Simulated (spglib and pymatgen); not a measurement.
Tb2FeSi2: one structure

Space group C2/m (No. 12); a = 10.597 Å, b = 4.149 Å, c = 10.024 Å, α = 90.00°, β = 119.57°, γ = 90.00°

| atom | site | symmetry | x | y | z |
|---|---|---|---|---|---|
| Tb | 4i | m | 0.1888 | 0.0000 | 0.1084 |
| Tb | 4i | m | 0.0014 | 0.0000 | 0.6724 |
| Fe | 4i | m | 0.2724 | 0.0000 | 0.6232 |
| Si | 4i | m | 0.0019 | 0.5000 | 0.1273 |
| Si | 4i | m | 0.3426 | 0.0000 | 0.4357 |

Problem. List the spots of the zero-order Laue zone for the beam along [210].

Solution. one of each Friedel pair, out to 0.57 1/Å (kinematic intensities, thin crystal, no double diffraction; above 0.5 % of the strongest):

| hkl | g (1/Å) | d (Å) | I (%) |
|---|---|---|---|
| 001 | 0.115 | 8.718 | 2.0 |
| 003 | 0.344 | 2.906 | 6.8 |
| 004 | 0.459 | 2.180 | 100 |
| 005 | 0.574 | 1.744 | 24 |

Structure: Materials Project mp-31094, relaxed with DFT. Worked out with spglib and pymatgen to 0.01 Å.
